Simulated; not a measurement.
Input and output of a self-consistent single point for CdS (P6_3mc, 8 atoms in the cell) (unnamed code).

Level of theory: PBE (plane waves, PAW; the unnamed code).

```
CELL_PARAMETERS angstrom
      4.18217     0.00000     0.00000
     -2.09109     3.62187     0.00000
      0.00000     0.00000    13.69136
ATOMIC_POSITIONS crystal
  Cd 0.00000 0.00000 0.00000
  Cd 0.00000 0.00000 0.50000
  Cd 0.66667 0.33333 0.75018
  Cd 0.33333 0.66667 0.25018
  S  0.00000 0.00000 0.81216
  S  0.00000 0.00000 0.31216
  S  0.66667 0.33333 0.56329
  S  0.33333 0.66667 0.06329
```

Reference input (self-consistent single point, DFT, PBE, plane waves, default PAW files): basis.ecutwfc = 420 eV; kpoints.mp_grid.grid = 6 6 2; hamiltonian.xc = pbe; hamiltonian.pseudopotentials = {kind: paw} (the program's default PAW files); scf.occupations.method = gaussian; scf.occupations.width = 0.1 eV. This run's input differs from it in these lines:

Input for the unnamed code:
```diff
@@ -18,3 +18,3 @@
 kpoints:
-  mp_grid: { grid: [6, 6, 2] }
+  mp_grid: { grid: [4, 4, 2] }
 hamiltonian:
```

The program printed (abridged):

```
SCF iter   1: F=—  HF=-36631.252535 eV  |F-HF|=—  |Δ(HF+E_count)|=         —  Δρ=6.32e-4  dr2=7.88e-4  ethr=1.77e-3  ⟨swp⟩=7.2  Hψ=1895  notcnv=0
all-band conjugate gradients solve this SCF's bands
preconditioner: auto → Resta (q_TF=auto, 2.432 Å⁻¹)
SCF iter   2: F=—  HF=-36631.255894 eV  |F-HF|=—  |Δ(HF+E_count)|=   3.36e-3  Δρ=3.07e-4  dr2=2.15e-4  ethr=7.58e-7  ⟨swp⟩=2.9  Hψ=1038  notcnv=0
SCF iter   3: F=—  HF=-36631.255981 eV  |F-HF|=—  |Δ(HF+E_count)|=   8.71e-5  Δρ=1.47e-4  dr2=4.32e-5  ethr=2.07e-7  ⟨swp⟩=2.0  Hψ=557  notcnv=0
SCF iter   4: F=—  HF=-36631.255970 eV  |F-HF|=—  |Δ(HF+E_count)|=   1.19e-5  Δρ=3.00e-5  dr2=2.78e-6  ethr=4.16e-8  ⟨swp⟩=2.0  Hψ=749  notcnv=0
SCF iter   5: F=—  HF=-36631.255974 eV  |F-HF|=—  |Δ(HF+E_count)|=   4.67e-6  Δρ=1.05e-5  dr2=3.01e-7  ethr=2.67e-9  ⟨swp⟩=2.0  Hψ=749  notcnv=0
SCF iter   6: F=-36631.255975 eV  HF=-36631.255975 eV  |F-HF|=1.22e-8  |Δ(HF+E_count)|=   3.96e-7  Δρ=2.22e-6  dr2=1.60e-8  ethr=9.62e-11  ⟨swp⟩=8.1  Hψ=2125  notcnv=0
SCF 1 converged in 6 iterations: F = -36631.255975 eV  dr2 = 1.60e-8
Free energy (F): -36631.255975 eV
Internal energy: -36631.255975 eV  (E = F + TS)
E sigma→0 (E₀):  -36631.255975 eV
Fermi energy:    6.859344 eV
--- Forces (eV/Å), atoms counted from 1 ---
  atom   1  Cd     0.00000000    -0.00000000    -0.00435810
  atom   2  Cd     0.00000000    -0.00000000    -0.00435810
  atom   3  Cd    -0.00000000     0.00000000    -0.00761026
  atom   4  Cd    -0.00000000     0.00000000    -0.00761026
  atom   5  S      0.00000000     0.00000000     0.08198115
  atom   6  S      0.00000000    -0.00000000     0.08198115
  atom   7  S      0.00000000     0.00000000    -0.07000293
  atom   8  S      0.00000000     0.00000000    -0.07000293
--- Stress (GPa, compression-positive) ---
        0.410807       0.000000      -0.000000
        0.000000       0.410807       0.000000
        0.000000       0.000000       0.043024
  P = ⅓ Tr σ = 0.2882 GPa (2.882 kbar)
  The stress holds the Pulay correction. Without it, at fixed plane waves, as pw.x and ABINIT print it: P = 0.2532 GPa
```

The run converged in 6 iterations. Against the reference run the free energy rises by 7.1 meV/atom, the pressure moves little (0.22 to 0.29 GPa), the largest force stays at 0.082 eV/Å and the gap on the mesh moves little (1.077 to 1.071 eV).

The starting cell was generated: these elements placed on a structure prototype, without a prior relaxation; it need not be a known phase or ordering of this composition. Its lattice was rescaled by a random factor within 2.5 % of one. The unnamed code's pressure includes its estimate of the finite-basis (Pulay) stress.
